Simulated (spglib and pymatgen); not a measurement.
# HoInRh: a form to analyse

Data:

```xyz
9
Lattice="7.4367 0.0000 0.0000 -3.7183 6.4403 0.0000 0.0000 0.0000 3.9158" Properties=species:S:1:pos:R:3 pbc="T T T"
Ho    -1.5101     2.6156     1.9579
Ho     3.0203     0.0000     1.9579
Ho     2.2082     3.8247     1.9579
In     0.9544     1.6530     0.0000
In    -2.7639     4.7873     0.0000
In     5.5279     0.0000     0.0000
Rh     0.0000     4.2936     0.0000
Rh     3.7183     2.1468     0.0000
Rh     0.0000     0.0000     1.9579
```

Q: Find the space group, the conventional cell and the occupied Wyckoff positions.

A: Hexagonal, point group -6m2, Pearson symbol hP9; the primitive cell holds 9 atoms. Sites, in one of the equivalent choices of origin:

Space group P-62m (No. 189); a = 7.437 Å, b = 7.437 Å, c = 3.916 Å, α = 90.00°, β = 90.00°, γ = 120.00°

```json
[
 {"atom": "Ho", "site": "3g", "symmetry": "m2m", "x": "0.5939", "y": "0.5939", "z": "0.5000"},
 {"atom": "In", "site": "3f", "symmetry": "m2m", "x": "0.2567", "y": "0.2567", "z": "0.0000"},
 {"atom": "Rh", "site": "2c", "symmetry": "-6..", "x": "0.3333", "y": "0.6667", "z": "0.0000"},
 {"atom": "Rh", "site": "1b", "symmetry": "-62m", "x": "0.0000", "y": "0.0000", "z": "0.5000"}
]
```

Coordinates from mp-11104 of the Materials Project (computed, not measured). (spglib and pymatgen; tolerance 0.01 Å.)
